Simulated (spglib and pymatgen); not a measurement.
```yaml
crystal:
  lattice:
    - [8.91606, -3.47438, 0.00000]
    - [8.91606, 3.47438, 0.00000]
    - [-0.57555, 0.00000, 10.64711]
  atoms:
    - { symbol: Ag, position: [0.17960, 0.82900, 0.99930] }
    - { symbol: Ag, position: [0.82900, 0.17960, 0.49930] }
    - { symbol: Ag, position: [0.26120, 0.61000, 0.61290] }
    - { symbol: Ag, position: [0.61000, 0.26120, 0.11290] }
    - { symbol: Ag, position: [0.10580, 0.47040, 0.90220] }
    - { symbol: Ag, position: [0.47040, 0.10580, 0.40220] }
    - { symbol: Ag, position: [0.85190, 0.59930, 0.55460] }
    - { symbol: Ag, position: [0.59930, 0.85190, 0.05460] }
    - { symbol: Ge, position: [0.74520, 0.40040, 0.82950] }
    - { symbol: Ge, position: [0.40040, 0.74520, 0.32950] }
    - { symbol: Ge, position: [0.69020, 0.03620, 0.75550] }
    - { symbol: Ge, position: [0.03620, 0.69020, 0.25550] }
    - { symbol: Hg, position: [0.33450, 0.96670, 0.71290] }
    - { symbol: Hg, position: [0.96670, 0.33450, 0.21290] }
    - { symbol: S, position: [0.13830, 0.80010, 0.40350] }
    - { symbol: S, position: [0.80010, 0.13830, 0.90350] }
    - { symbol: S, position: [0.96740, 0.70160, 0.71710] }
    - { symbol: S, position: [0.70160, 0.96740, 0.21710] }
    - { symbol: S, position: [0.45230, 0.08790, 0.85890] }
    - { symbol: S, position: [0.08790, 0.45230, 0.35890] }
    - { symbol: S, position: [0.85700, 0.47320, 0.98140] }
    - { symbol: S, position: [0.47320, 0.85700, 0.48140] }
    - { symbol: S, position: [0.93510, 0.29450, 0.65890] }
    - { symbol: S, position: [0.29450, 0.93510, 0.15890] }
    - { symbol: S, position: [0.67300, 0.40180, 0.29550] }
    - { symbol: S, position: [0.40180, 0.67300, 0.79550] }
    - { symbol: S, position: [0.55950, 0.21750, 0.58240] }
    - { symbol: S, position: [0.21750, 0.55950, 0.08240] }
```

Give it as an XYZ file.


```xyz
28
Lattice="8.9161 -3.4744 0.0000 8.9161 3.4744 0.0000 -0.5755 0.0000 10.6471" Properties=species:S:1:pos:R:3 pbc="T T T"
Ag     8.4176     2.2563    10.6397
Ag     8.7054    -2.2563     5.3161
Ag     7.4149     1.2119     6.5256
Ag     7.7027    -1.2119     1.2021
Ag     4.6182     1.2668     9.6058
Ag     4.9059    -1.2668     4.2823
Ag    12.6198    -0.8776     5.9049
Ag    12.9076     0.8776     0.5813
Ge     9.7368    -1.1980     8.8318
Ge    10.0246     1.1980     3.5082
Ge     6.0418    -2.2722     8.0439
Ge     6.3296     2.2722     2.7203
Hg    11.1913     2.1965     7.5903
Hg    11.4790    -2.1965     2.2668
S      8.1346     2.2993     4.2961
S      7.8468    -2.2993     9.6197
S     14.4682    -0.9235     7.6350
S     14.7560     0.9235     2.3115
S      4.3221    -1.2661     9.1448
S      4.6099     1.2661     3.8212
S     11.2953    -1.3335    10.4491
S     11.5831     1.3335     5.1255
S     10.5840    -2.2257     7.0154
S     10.8717     2.2257     1.6918
S      9.4129    -0.9423     3.1462
S      9.1251     0.9423     8.4698
S      6.5926    -1.1882     6.2009
S      6.8804     1.1882     0.8773
```

Coordinates from mp-542199 of the Materials Project (computed, not measured). By spglib and pymatgen, symprec 0.01 Å.
